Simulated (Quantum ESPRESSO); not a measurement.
## Cs2KYBr6: field gradients at the nuclei

```xyz
10
Lattice="0.0000 5.9698 5.9698 5.9698 0.0000 5.9698 5.9698 5.9698 0.0000" Properties=species:S:1:pos:R:3 pbc="T T T"
K      5.9698     5.9698     5.9698
Cs     8.9547     8.9547     8.9547
Cs     2.9849     2.9849     2.9849
Y      0.0000     0.0000     0.0000
Br     2.7997     5.9698     5.9698
Br     9.1398     5.9698     5.9698
Br     5.9698     2.7997     5.9698
Br     5.9698     9.1398     5.9698
Br     5.9698     5.9698     2.7997
Br     5.9698     5.9698     9.1398
```
Geometry: a computed entry of the Materials Project; it was not checked against measured cells. It is Cs2KYBr6 in Fm-3m; whether this form has been observed was not checked. Stability against distortions was not tested. The run has no spin polarisation.

Principal values are ordered |Vxx| ≤ |Vyy| ≤ |Vzz|, η = (Vxx − Vyy)/Vzz, and C_Q = eQVzz/h is given by its size. Cores are frozen. Against all-electron runs on small test molecules, this scheme's |Vzz| missed by −5 % on Br.

Quadrupole moments taken as inputs (sizes, barn, from the tables of PySCF and pymatgen): ³⁹K 0.0585, ¹³³Cs 0.00343, ⁷⁹Br 0.313.

### Question
What do the calculations give at each independent site (field gradients by the PAW reconstruction of the field gradient on a scalar-relativistic PBE ground state (a modified build of Quantum ESPRESSO, JTH datasets), 20 Ha, k-mesh 4×4×4 through Γ)?

### Answer
| site | site symmetry | Vzz (a.u.) | η_Q | ∣C_Q∣ (MHz) |
|---|---|---|---|---|
| K (atom 1) | m-3m | 0 | – | 0 (³⁹K) |
| Cs (atoms 2, 3) | -43m | 0 | – | 0 (¹³³Cs) |
| Y (atom 4) | m-3m | 0 | – | – |
| Br (atoms 5, 6, 7, 8, 9, 10) | 4mm | 0.844 | 0.00 | 62.1 (⁷⁹Br) |
